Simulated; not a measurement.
F5Te, SMILES F[Te](F)(F)(F)F, multiplicity 2.

Geometry: B3LYP-D3(BJ)/def2-SVP. The isomer is the one that the SMILES or the coordinates give; other isomers of the formula were not compared. The def2 effective core potentials stand for the cores of Te; spin–orbit coupling is left out.

Two levels are set side by side: PBE/def2-SVPD and PBE0/def2-SVPD. Energy differences of separate SCF runs at the same geometry; the states with an electron removed or added have multiplicity 1 and 1. Differences are taken from unrounded values.

```tsv
quantity	PBE
vertical ionisation energy (eV)	12.09
vertical electron affinity (eV)	4.68
```

Problem. These are the PBE values. What does PBE0 give? (The exact figures need the calculation; the answer reports its results.)

Solution. 
```
quantity                          PBE0  PBE minus PBE0
-------------------------------  -----  --------------
vertical ionisation energy (eV)  12.63           -0.54
vertical electron affinity (eV)   4.94           -0.26
```
